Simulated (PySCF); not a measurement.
Gas-phase reaction: GaH3.NH3 + 2 GaCl3 + N = 3 GaCl2 + 2 NH3

Method: PySCF energies plus ideal-gas RRHO corrections (1 bar). † marks an energy on the PBE0/def2-TZVP geometry and frequencies; other levels use their own. MP2 and CCSD(T) freeze the core. 6-31G* has spherical d functions here. Open shells (unrestricted): N (multiplicity 4), GaCl2 (multiplicity 2); the rest are closed-shell singlets. Ga: all electrons, no relativistic terms. Adducts (GaH3.NH3) have no counterpoise correction, and HF, PBE, BLYP, B3LYP and PBE0 lack dispersion. GaH3.NH3, GaCl2: computed as isolated molecules; such fragments, hydroxides, amides, oligomers or adducts are transient or little studied in the gas. MP2 isn't extrapolated to the basis-set limit. CCSD(T) isn't extrapolated to the basis-set limit.

| level | ΔH°(298 K), kJ |
|---|---|
| CCSD(T)/def2-SVP† | [?] |
| HF/6-31G* | 53 |
| MP2/def2-TZVPP† | [?] |
| PBE/def2-SVP | [?] |
| r2SCAN/def2-TZVP† | -154 |
| ωB97X-V/def2-TZVP† | -119 |

**Question.** Fill in the missing entries.

**Answer.** 
- CCSD(T)/def2-SVP†, ΔH°(298 K), kJ: -29
- MP2/def2-TZVPP†, ΔH°(298 K), kJ: -110
- PBE/def2-SVP, ΔH°(298 K), kJ: -194
